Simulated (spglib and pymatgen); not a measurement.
```cif
data_Li3PrSb2
_chemical_formula_sum 'Li3 Pr1 Sb2'
_space_group_name_H-M_alt 'P-3m1'
_space_group_IT_number 164
_space_group_name_Hall '-P 3 2"'
_cell_length_a 4.60892
_cell_length_b 4.60892
_cell_length_c 7.39203
_cell_angle_alpha 90.000
_cell_angle_beta 90.000
_cell_angle_gamma 120.000
loop_
_atom_site_label
_atom_site_type_symbol
_atom_site_symmetry_multiplicity
_atom_site_Wyckoff_symbol
_atom_site_fract_x
_atom_site_fract_y
_atom_site_fract_z
_atom_site_occupancy
Li1 Li 2 d 0.66667 0.33333 0.35400 1
Li2 Li 1 b 0.00000 0.00000 0.50000 1
Pr1 Pr 1 a 0.00000 0.00000 0.00000 1
Sb1 Sb 2 d 0.33333 0.66667 0.25719 1
```

Problem. List the strongest reflections for Cu Kα radiation (λ = 1.54184 Å).

Solution. Simulated powder pattern, Cu Kα, λ = 1.54184 Å (kinematic, ideal powder, no thermal factors, no anomalous dispersion; the 30 strongest lines at most, above 1 %, up to 2θ = 90°):

```json
[
 {"2θ (°)": "11.97", "I/Imax (%)": "20", "hkl": "(0001)"},
 {"2θ (°)": "24.08", "I/Imax (%)": "3.0", "hkl": "(0002)"},
 {"2θ (°)": "25.36", "I/Imax (%)": "100", "hkl": "(0 1 -1 1)+(1 0 -1 1)"},
 {"2θ (°)": "33.03", "I/Imax (%)": "59", "hkl": "(1 0 -1 2)+(0 1 -1 2)"},
 {"2θ (°)": "36.46", "I/Imax (%)": "3.3", "hkl": "(0003)"},
 {"2θ (°)": "39.09", "I/Imax (%)": "41", "hkl": "(1 1 -2 0)"},
 {"2θ (°)": "41.03", "I/Imax (%)": "6.3", "hkl": "(1 1 -2 1)"},
 {"2θ (°)": "43.15", "I/Imax (%)": "22", "hkl": "(1 0 -1 3)+(0 1 -1 3)"},
 {"2θ (°)": "46.44", "I/Imax (%)": "3.0", "hkl": "(1 1 -2 2)"},
 {"2θ (°)": "47.17", "I/Imax (%)": "18", "hkl": "(2 0 -2 1)+(0 2 -2 1)"},
 {"2θ (°)": "49.31", "I/Imax (%)": "6.1", "hkl": "(0004)"},
 {"2θ (°)": "52.08", "I/Imax (%)": "16", "hkl": "(0 2 -2 2)+(2 0 -2 2)"},
 {"2θ (°)": "54.52", "I/Imax (%)": "6.1", "hkl": "(1 1 -2 3)"},
 {"2θ (°)": "59.62", "I/Imax (%)": "8.5", "hkl": "(0 2 -2 3)+(2 0 -2 3)"},
 {"2θ (°)": "62.87", "I/Imax (%)": "15", "hkl": "(1 2 -3 1)+(2 1 -3 1)"},
 {"2θ (°)": "64.65", "I/Imax (%)": "16", "hkl": "(1 1 -2 4)"},
 {"2θ (°)": "67.00", "I/Imax (%)": "15", "hkl": "(2 1 -3 2)+(1 2 -3 2)"},
 {"2θ (°)": "67.57", "I/Imax (%)": "7.2", "hkl": "(0 1 -1 5)+(1 0 -1 5)"},
 {"2θ (°)": "70.82", "I/Imax (%)": "6.9", "hkl": "(3 0 -3 0)"},
 {"2θ (°)": "72.14", "I/Imax (%)": "1.2", "hkl": "(3 0 -3 1)+(0 3 -3 1)"},
 {"2θ (°)": "73.62", "I/Imax (%)": "9.0", "hkl": "(2 1 -3 3)+(1 2 -3 3)"},
 {"2θ (°)": "80.92", "I/Imax (%)": "4.4", "hkl": "(2 0 -2 5)+(0 2 -2 5)"},
 {"2θ (°)": "81.82", "I/Imax (%)": "4.2", "hkl": "(1 0 -1 6)+(0 1 -1 6)"},
 {"2θ (°)": "82.37", "I/Imax (%)": "1.9", "hkl": "(3 0 -3 3)+(0 3 -3 3)"},
 {"2θ (°)": "83.99", "I/Imax (%)": "4.4", "hkl": "(2 2 -4 0)"},
 {"2θ (°)": "89.52", "I/Imax (%)": "6.1", "hkl": "(3 1 -4 1)+(1 3 -4 1)"}
]
```

Structure: Materials Project mp-1018779, relaxed with DFT. Worked out with spglib and pymatgen to 0.01 Å.
